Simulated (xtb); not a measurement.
C4H14AlN, charge +1, doublet, from a rough starting geometry (GFN-xTB shapes and energies of metal compounds can be far from the true ones) (a state made from the parent by changing its charge; the spin is typed, not shown lowest); GFN2-xTB (xtb).

xtb was given this input:
```
$ xtb mol.xyz --gfn 2 --chrg 1 --uhf 1 --opt vtight --json

# file mol.xyz
20

Al     1.52909214    -0.21273106     1.15527876
H      1.39011990    -1.80105294     1.34735343
H      2.89011673     0.35732869     0.47212494
H      1.10622359     0.71296557     2.28943545
C     -1.70138351    -0.28458152     1.20539209
C     -1.09945554    -0.67561328    -0.15093510
N      0.21936225     0.06443791    -0.42068021
C      0.81162825    -0.44751858    -1.57131519
C      0.00405649     1.46873775    -0.48109426
H     -0.96375913    -0.34808024     1.93871312
H     -2.21198284     0.70103875     1.14799365
H     -2.54483840    -1.02290044     1.40989562
H     -0.83763214    -1.69233809    -0.15324083
H     -1.77137478    -0.52913141    -1.03815729
H      1.08661466    -1.48094724    -1.43552257
H      1.78423675     0.02767905    -1.75833714
H      0.24810285    -0.36225110    -2.41461600
H     -0.67623789     1.73413864    -1.38292803
H     -0.36858451     1.92268833     0.43221777
H      0.98369471     1.97539786    -0.56875781
```

**Question.** Write the output that xtb gives for this input, abridged.

**Answer.** 
```
   ID    Z sym.   atoms
    1   13 Al     1
    2    1 H      2-4, 10-20
    3    6 C      5, 6, 8, 9
    4    7 N      7

           -------------------------------------------------
          |                Calculation Setup                |
           -------------------------------------------------

           -------------------------------------------------
          |                 G F N 2 - x T B                 |
           -------------------------------------------------

          ...................................................
          :                      SETUP                      :
          :.................................................:
          :  # basis functions                  44          :
          :  # atomic orbitals                  43          :
          :  # shells                           27          :
          :  # electrons                        37          :
          :  max. iterations                   250          :
          :  Hamiltonian                  GFN2-xTB          :
          :  restarted?                      false          :
          :  GBSA solvation                  false          :
          :  PC potential                    false          :
          :  electronic temp.          300.0000000     K    :
          :  accuracy                    1.0000000          :
          :  -> integral cutoff          0.2500000E+02      :
          :  -> integral neglect         0.1000000E-07      :
          :  -> SCF convergence          0.1000000E-05 Eh   :
          :  -> wf. convergence          0.1000000E-03 e    :
          :  Broyden damping             0.4000000          :
          :  net charge                          1          :
          :  unpaired electrons                  1          :
          ...................................................

 iter      E             dE          RMSdq      gap      omega  full diag
   1    -19.2279771 -0.192280E+02  0.791E+00    5.10       0.0  T
   2    -19.4145862 -0.186609E+00  0.671E+00    5.73       1.0  T
   3    -19.4605989 -0.460127E-01  0.371E+00    5.75       1.0  T
   4    -19.3999455  0.606534E-01  0.363E+00    5.52       1.0  T
   5    -19.4600834 -0.601379E-01  0.275E+00    5.98       1.0  T
   6    -19.4850494 -0.249660E-01  0.825E-01    6.03       1.0  T
   7    -19.4870901 -0.204069E-02  0.107E+00    6.03       1.0  T
   8    -19.4874842 -0.394062E-03  0.924E-01    6.03       1.0  T
   9    -19.4862534  0.123078E-02  0.103E+00    6.03       1.0  T
  10    -19.4881593 -0.190590E-02  0.442E-01    6.06       1.0  T
  11    -19.4887115 -0.552220E-03  0.372E-01    6.05       1.0  T
  12    -19.4894023 -0.690834E-03  0.181E-01    6.04       1.0  T
  13    -19.4892759  0.126460E-03  0.183E-01    6.04       1.0  T
  14    -19.4894925 -0.216638E-03  0.412E-02    6.04       1.0  T
  15    -19.4894864  0.611616E-05  0.423E-02    6.04       1.0  T
  16    -19.4894957 -0.928220E-05  0.143E-02    6.04       1.6  T
  17    -19.4894966 -0.930006E-06  0.621E-03    6.04       3.6  T
  18    -19.4894968 -0.215107E-06  0.424E-04    6.04      52.8  T
  19    -19.4894968  0.310876E-08  0.996E-04    6.04      22.4  T

   *** convergence criteria satisfied after 19 iterations ***

         :::::::::::::::::::::::::::::::::::::::::::::::::::::
         ::                     SUMMARY                     ::
         :::::::::::::::::::::::::::::::::::::::::::::::::::::
         :: total energy             -19.229437430229 Eh    ::
         :: gradient norm              0.159415231896 Eh/a0 ::
         :: HOMO-LUMO gap              6.036449016685 eV    ::
         ::.................................................::
         :: SCC energy               -19.489431713643 Eh    ::
         :: -> isotropic ES            0.102008473667 Eh    ::
         :: -> anisotropic ES         -0.007169417779 Eh    ::
         :: -> anisotropic XC          0.010301167565 Eh    ::
         :: -> dispersion             -0.011921421131 Eh    ::
         :: repulsion energy           0.259994283415 Eh    ::
         :: add. restraining           0.000000000000 Eh    ::
         :: total charge               1.000000000000 e     ::
         :::::::::::::::::::::::::::::::::::::::::::::::::::::

      -----------------------------------------------------------
     |                   =====================                   |
     |                        A N C O P T                        |
     |                   =====================                   |
     |               Approximate Normal Coordinate               |
     |                Rational Function Optimizer                |
      -----------------------------------------------------------
      -----------------------------------------------------------
     |                   =====================                   |
     |                        A N C O P T                        |
     |                   =====================                   |
     |               Approximate Normal Coordinate               |
     |                Rational Function Optimizer                |
      -----------------------------------------------------------

          ...................................................
          :                      SETUP                      :
          :.................................................:
          :   optimization level         verytight          :
          :   max. optcycles                   400          :
          :   ANC micro-cycles                  20          :
          :   degrees of freedom                54          :
          :.................................................:
          :   RF solver                   davidson          :
          :   write xtbopt.log                true          :
          :   linear?                        false          :
          :   energy convergence         0.1000000E-06 Eh   :
          :   grad. convergence          0.2000000E-03 Eh/α :
[...]
 * total energy  :   -19.2536075 Eh     change       -0.3075658E-04 Eh
 * total energy  :   -19.2536196 Eh     change       -0.1210931E-04 Eh
 * total energy  :   -19.2536370 Eh     change       -0.1736661E-04 Eh
 * total energy  :   -19.2536438 Eh     change       -0.6857362E-05 Eh
 * total energy  :   -19.2536470 Eh     change       -0.3221902E-05 Eh
 * total energy  :   -19.2536479 Eh     change       -0.8156377E-06 Eh
 * total energy  :   -19.2536484 Eh     change       -0.5473827E-06 Eh
 * total energy  :   -19.2536491 Eh     change       -0.6704775E-06 Eh
 * total energy  :   -19.2536497 Eh     change       -0.5742315E-06 Eh
 * total energy  :   -19.2536501 Eh     change       -0.4083208E-06 Eh
 * total energy  :   -19.2536502 Eh     change       -0.1543521E-06 Eh
 * total energy  :   -19.2536502 Eh     change       -0.5998462E-08 Eh
   *** GEOMETRY OPTIMIZATION CONVERGED AFTER 22 ITERATIONS ***
         :: total energy             -19.253650226370 Eh    ::
[...]
       ...           ...                  ...                  ...
         7        2.0000           -0.7190787             -19.5671
         8        2.0000           -0.7047847             -19.1782
         9        2.0000           -0.6759717             -18.3941
        10        2.0000           -0.6695394             -18.2191
        11        2.0000           -0.6599837             -17.9591
        12        2.0000           -0.6504567             -17.6998
        13        2.0000           -0.6398964             -17.4125
        14        2.0000           -0.6346587             -17.2699
        15        2.0000           -0.6279893             -17.0885
        16        2.0000           -0.6158730             -16.7588
        17        2.0000           -0.5904122             -16.0659
        18        1.7149           -0.5786570             -15.7461
        19        1.2851           -0.5769099             -15.6985 (HOMO)
        20                         -0.3510329              -9.5521 (LUMO)
        21                         -0.3462233              -9.4212
        22                         -0.3408727              -9.2756
        23                         -0.2496968              -6.7946
        24                         -0.2323893              -6.3236
        25                         -0.1886630              -5.1338
        26                         -0.1119765              -3.0470
        27                         -0.1082126              -2.9446
        28                         -0.0879656              -2.3937
        29                         -0.0423031              -1.1511
        30                         -0.0304337              -0.8281
       ...                                ...                  ...
        43                          0.8672167              23.5982
      -------------------------------------------------------------
                  HL-Gap            0.2258770 Eh            6.1464 eV
             Fermi-level           -0.5208774 Eh          -14.1738 eV

     #   Z          covCN         q      C6AA      α(0)
     1  13 Al       3.639     0.367    93.397    19.693
     2   1 H        0.869    -0.015     3.348     2.865
     3   1 H        0.872    -0.026     3.569     2.958
     4   1 H        0.871    -0.018     3.410     2.891
     5   6 C        3.751    -0.131    23.074     6.850
     6   6 C        3.848    -0.019    20.876     6.499
     7   7 N        3.484    -0.055    22.299     7.014
     8   6 C        3.845    -0.076    21.923     6.660
     9   6 C        3.738    -0.075    22.016     6.695
    10   1 H        0.923     0.104     1.746     2.066
    11   1 H        0.925     0.090     1.880     2.144
    12   1 H        0.925     0.099     1.790     2.092
    13   1 H        0.923     0.095     1.833     2.117
    14   1 H        0.923     0.100     1.786     2.090
    15   1 H        0.924     0.095     1.836     2.119
    16   1 H        0.924     0.099     1.791     2.093
    17   1 H        0.924     0.091     1.866     2.136
    18   1 H        0.924     0.089     1.893     2.152
    19   1 H        0.925     0.094     1.842     2.122
    20   1 H        0.924     0.092     1.862     2.134

 Mol. C6AA /au·bohr⁶  :       2815.835514
 Mol. C8AA /au·bohr⁸  :      81014.487202
 Mol. α(0) /au        :         85.393179

Wiberg/Mayer (AO) data.
largest (>0.10) Wiberg bond orders for each atom

 ---------------------------------------------------------------------------
     #   Z sym  total        # sym  WBO       # sym  WBO       # sym  WBO
 ---------------------------------------------------------------------------
     1  13 Al   3.055 --     3 H    0.719     2 H    0.708     4 H    0.694
                             7 N    0.535
     2   1 H    0.843 --     1 Al   0.708
     3   1 H    0.781 --     1 Al   0.719
     4   1 H    0.786 --     1 Al   0.694
     5   6 C    3.965 --     6 C    1.028    12 H    0.972    11 H    0.965
                            10 H    0.893
     6   6 C    3.949 --     5 C    1.028     7 N    0.973    14 H    0.929
                            13 H    0.920
     7   7 N    3.568 --     9 C    0.983     8 C    0.980     6 C    0.973
                             1 Al   0.535
     8   6 C    3.951 --     7 N    0.980    17 H    0.965    16 H    0.956
                            15 H    0.946
     9   6 C    3.948 --     7 N    0.983    18 H    0.966    19 H    0.962
                            20 H    0.960
    10   1 H    0.980 --     5 C    0.893
    11   1 H    0.988 --     5 C    0.965
    12   1 H    0.989 --     5 C    0.972
    13   1 H    0.987 --     6 C    0.920
    14   1 H    0.975 --     6 C    0.929
    15   1 H    0.991 --     8 C    0.946
    16   1 H    0.989 --     8 C    0.956
    17   1 H    0.989 --     8 C    0.965
    18   1 H    0.989 --     9 C    0.966
    19   1 H    0.991 --     9 C    0.962
    20   1 H    0.990 --     9 C    0.960
 ---------------------------------------------------------------------------

Topologies differ in total number of bonds
Writing topology from bond orders to xtbtopo.mol

molecular dipole:
                 x           y           z       tot (Debye)
 q only:        0.200      -0.104       0.058
   full:        0.220      -0.141      -0.023       0.666
molecular quadrupole (traceless):
                xx          xy          yy          xz          yz          zz
 q only:        1.574      -0.147      -2.200      -1.342      -0.751       0.625
  q+dip:        1.777      -0.013      -2.339      -0.099      -1.045       0.562
   full:        1.707      -0.799      -3.288       1.617      -1.759       1.581

optimized geometry written to: xtbopt.xyz

           -------------------------------------------------
          | TOTAL ENERGY              -19.253650226370 Eh   |
          | GRADIENT NORM               0.000035321784 Eh/α |
          | HOMO-LUMO GAP               6.146425528164 eV   |
           -------------------------------------------------
```
